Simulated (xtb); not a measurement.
Br₂Pb, charge -1, doublet, geometry from GFN2-xTB (such geometries of metal compounds can be far from the true shape) (a state made from the parent by changing its charge; the spin is typed, not shown lowest); GFN2-xTB with ALPB(water) run with xtb.

xtb was given this input:
```
$ xtb mol.xyz --gfn 2 --chrg -1 --uhf 1 --alpb water --json

# file mol.xyz
3

Pb     0.00230907     0.00052480     0.72009891
Br     1.27870100    -1.88230304    -0.84628204
Br    -1.28411083     1.88107350    -0.84080683
```

Q: Predict the main parts of the log of this xtb run.

A: 
```
   ID    Z sym.   atoms
    1   82 Pb     1
    2   35 Br     2, 3

           -------------------------------------------------
          |                Calculation Setup                |
           -------------------------------------------------

           -------------------------------------------------
          |                 G F N 2 - x T B                 |
           -------------------------------------------------

      * Solvation model:               ALPB
        Solvent                        water
        Parameter file                 internal GFN2-xTB/ALPB
        Dielectric constant                8.0200E+01
        Reference state                gsolv [1 M gas/solution]
        Free energy shift                  1.0808E-03 Eh       6.7819E-01 kcal/mol
        Temperature                        2.9815E+02 K
        Density                            1.0000E+00 kg/L
        Solvent mass                       1.8000E+01 g/mol
        Interaction kernel             P16
        Born radius scaling (c1)           1.4744E+00
        Born radii integrator          GBOBC
        Born offset                        0.0000E+00 a0       0.0000E+00 AA
        H-bond correction              true
        Ion screening                  false
        Surface tension                    1.0000E-05 Eh       1.5569E+01 dyn/cm
        Grid points                               230 per atom

          ...................................................
          :                      SETUP                      :
          :.................................................:
          :  # basis functions                  24          :
          :  # atomic orbitals                  22          :
          :  # shells                            8          :
          :  # electrons                        19          :
          :  max. iterations                   250          :
          :  Hamiltonian                  GFN2-xTB          :
          :  restarted?                      false          :
          :  GBSA solvation                   true          :
          :  PC potential                    false          :
          :  electronic temp.          300.0000000     K    :
          :  accuracy                    1.0000000          :
          :  -> integral cutoff          0.2500000E+02      :
          :  -> integral neglect         0.1000000E-07      :
          :  -> SCF convergence          0.1000000E-05 Eh   :
          :  -> wf. convergence          0.1000000E-03 e    :
          :  Broyden damping             0.4000000          :
          :  net charge                         -1          :
          :  unpaired electrons                  1          :
          ...................................................

 iter      E             dE          RMSdq      gap      omega  full diag
   1    -10.8977291 -0.108977E+02  0.221E+01    2.43       0.0  T
   2    -10.8988387 -0.110954E-02  0.130E+01    2.45       1.0  T
   3    -10.8999802 -0.114154E-02  0.120E+00    2.46       1.0  T
   4    -10.9003124 -0.332151E-03  0.578E-01    2.45       1.0  T
   5    -10.9003583 -0.459932E-04  0.287E-01    2.45       1.0  T
   6    -10.9003722 -0.138394E-04  0.261E-02    2.44       2.2  T
   7    -10.9003724 -0.174990E-06  0.120E-02    2.44       4.8  T
   8    -10.9003724 -0.342402E-07  0.498E-03    2.44      11.6  T
   9    -10.9003724 -0.513020E-08  0.230E-03    2.44      25.1  T
  10    -10.9003724 -0.797224E-09  0.117E-04    2.44     493.3  T
  11    -10.9003724 -0.330402E-12  0.859E-06    2.44    6723.2  T

   *** convergence criteria satisfied after 11 iterations ***

         :::::::::::::::::::::::::::::::::::::::::::::::::::::
         ::                     SUMMARY                     ::
         :::::::::::::::::::::::::::::::::::::::::::::::::::::
         :: total energy             -10.899863904172 Eh    ::
         :: total w/o Gsasa/hb       -10.896804823096 Eh    ::
         :: gradient norm              0.007054477206 Eh/a0 ::
         :: HOMO-LUMO gap              2.444191546168 eV    ::
         ::.................................................::
         :: SCC energy               -10.900372361214 Eh    ::
         :: -> isotropic ES            0.158289135496 Eh    ::
         :: -> anisotropic ES         -0.006023296334 Eh    ::
         :: -> anisotropic XC         -0.008372278520 Eh    ::
         :: -> dispersion             -0.002501646843 Eh    ::
         :: -> Gsolv                  -0.088650527053 Eh    ::
         ::    -> Gelec               -0.085591445976 Eh    ::
         ::    -> Gsasa               -0.000191274466 Eh    ::
         ::    -> Ghb                 -0.003948566308 Eh    ::
         ::    -> Gshift               0.001080759698 Eh    ::
         :: repulsion energy           0.000508457042 Eh    ::
         :: add. restraining           0.000000000000 Eh    ::
         :: total charge              -1.000000000000 e     ::
         :::::::::::::::::::::::::::::::::::::::::::::::::::::

           -------------------------------------------------
          |                Property Printout                |
           -------------------------------------------------

    * Orbital Energies and Occupations

         #    Occupation            Energy/Eh            Energy/eV
      -------------------------------------------------------------
         1        2.0000           -0.8647819             -23.5319
         2        2.0000           -0.8032242             -21.8568
         3        2.0000           -0.7994910             -21.7553
         4        2.0000           -0.4042100             -10.9991
         5        2.0000           -0.3908868             -10.6366
         6        2.0000           -0.3824710             -10.4076
         7        2.0000           -0.3773052             -10.2670
         8        2.0000           -0.3767556             -10.2520
         9        2.0000           -0.3762224             -10.2375
        10        1.0000           -0.2477913              -6.7427 (HOMO)
        11                         -0.1579689              -4.2986 (LUMO)
        12                         -0.0627032              -1.7062
        13                          0.0925655               2.5188
        14                          0.0931906               2.5358
        15                          0.1007843               2.7425
        16                          0.1008648               2.7447
        17                          0.1009696               2.7475
        18                          0.1009720               2.7476
        19                          0.1097278               2.9858
        20                          0.1196039               3.2546
        21                          0.1941929               5.2843
        22                          0.2173135               5.9134
      -------------------------------------------------------------
                  HL-Gap            0.0898224 Eh            2.4442 eV
             Fermi-level           -0.2574434 Eh           -7.0054 eV

     #   Z          covCN         q      C6AA      α(0)
     1  82 Pb       1.685     0.358   435.354    43.596
     2  35 Br       0.842    -0.679   204.654    23.065
     3  35 Br       0.842    -0.679   204.654    23.065

 Mol. C6AA /au·bohr⁶  :       2422.934280
 Mol. C8AA /au·bohr⁸  :     237639.757622
 Mol. α(0) /au        :         89.726303

Wiberg/Mayer (AO) data.
largest (>0.10) Wiberg bond orders for each atom

 ---------------------------------------------------------------------------
     #   Z sym  total        # sym  WBO       # sym  WBO       # sym  WBO
 ---------------------------------------------------------------------------
     1  82 Pb   1.096 --     2 Br   0.548     3 Br   0.548
     2  35 Br   0.561 --     1 Pb   0.548
     3  35 Br   0.561 --     1 Pb   0.548
 ---------------------------------------------------------------------------

Topologies differ in total number of bonds
Writing topology from bond orders to xtbtopo.mol

molecular dipole:
                 x           y           z       tot (Debye)
 q only:        0.009       0.002       2.653
   full:        0.010       0.002       3.260       8.287
molecular quadrupole (traceless):
                xx          xy          yy          xz          yz          zz
 q only:        2.017      17.543     -11.798       0.012      -0.041       9.781
  q+dip:        2.813      24.936     -16.823       0.018      -0.057      14.009
   full:        0.802      22.013     -16.532       0.032      -0.047      15.730

           -------------------------------------------------
          | TOTAL ENERGY              -10.899863904172 Eh   |
          | GRADIENT NORM               0.007054477206 Eh/α |
          | HOMO-LUMO GAP               2.444191546168 eV   |
           -------------------------------------------------

normal termination of xtb
```
